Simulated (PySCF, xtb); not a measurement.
C2H8O2Si, SMILES CCO[SiH2]O.

GFN2-xTB in xtb 6.7.1 at its own geometry gives an orbital gap of 6.90 eV and a dipole moment of 1.62 D.

Geometry optimised at r2SCAN-D4/def2-SVP. One conformer was computed; it need not be the lowest.

Task: What does HF/def2-TZVP (PySCF) give? (Estimate from the structure and the level; the computed values follow.)

Result: gap 15.52 eV (levels -12.11 and 3.41 eV), dipole 1.02 D.
